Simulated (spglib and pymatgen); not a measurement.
Space group Fm-3m (No. 225); a = 8.3563 Å, b = 8.3563 Å, c = 8.3563 Å, α = 90.00°, β = 90.00°, γ = 90.00°

| atom | site | symmetry | x | y | z |
|---|---|---|---|---|---|
| Sr | 8c | -43m | 0.2500 | 0.2500 | 0.2500 |
| Y | 4b | m-3m | 0.5000 | 0.5000 | 0.5000 |
| Re | 4a | m-3m | 0.0000 | 0.0000 | 0.0000 |
| O | 24e | 4m.m | 0.0000 | 0.0000 | 0.2357 |

**Question.** Generate every atomic position in the conventional cell.

**Answer.** 40 atoms, in fractional coordinates:

| atom | x | y | z |
|---|---|---|---|
| Sr | 0.2500 | 0.2500 | 0.2500 |
| Sr | 0.2500 | 0.2500 | 0.7500 |
| Sr | 0.2500 | 0.7500 | 0.2500 |
| Sr | 0.2500 | 0.7500 | 0.7500 |
| Sr | 0.7500 | 0.2500 | 0.2500 |
| Sr | 0.7500 | 0.2500 | 0.7500 |
| Sr | 0.7500 | 0.7500 | 0.2500 |
| Sr | 0.7500 | 0.7500 | 0.7500 |
| Y | 0.0000 | 0.0000 | 0.5000 |
| Y | 0.0000 | 0.5000 | 0.0000 |
| Y | 0.5000 | 0.0000 | 0.0000 |
| Y | 0.5000 | 0.5000 | 0.5000 |
| Re | 0.0000 | 0.0000 | 0.0000 |
| Re | 0.0000 | 0.5000 | 0.5000 |
| Re | 0.5000 | 0.0000 | 0.5000 |
| Re | 0.5000 | 0.5000 | 0.0000 |
| O | 0.0000 | 0.0000 | 0.2357 |
| O | 0.0000 | 0.0000 | 0.7643 |
| O | 0.0000 | 0.2357 | 0.0000 |
| O | 0.0000 | 0.2643 | 0.5000 |
| O | 0.0000 | 0.5000 | 0.2643 |
| O | 0.0000 | 0.5000 | 0.7357 |
| O | 0.0000 | 0.7357 | 0.5000 |
| O | 0.0000 | 0.7643 | 0.0000 |
| O | 0.2357 | 0.0000 | 0.0000 |
| O | 0.2357 | 0.5000 | 0.5000 |
| O | 0.2643 | 0.0000 | 0.5000 |
| O | 0.2643 | 0.5000 | 0.0000 |
| O | 0.5000 | 0.0000 | 0.2643 |
| O | 0.5000 | 0.0000 | 0.7357 |
| O | 0.5000 | 0.2357 | 0.5000 |
| O | 0.5000 | 0.2643 | 0.0000 |
| O | 0.5000 | 0.5000 | 0.2357 |
| O | 0.5000 | 0.5000 | 0.7643 |
| O | 0.5000 | 0.7357 | 0.0000 |
| O | 0.5000 | 0.7643 | 0.5000 |
| O | 0.7357 | 0.0000 | 0.5000 |
| O | 0.7357 | 0.5000 | 0.0000 |
| O | 0.7643 | 0.0000 | 0.0000 |
| O | 0.7643 | 0.5000 | 0.5000 |

The structure is the DFT-relaxed one (GGA, GGA+U or r2SCAN) of Materials Project entry mp-7889. Worked out with spglib and pymatgen to 0.01 Å.
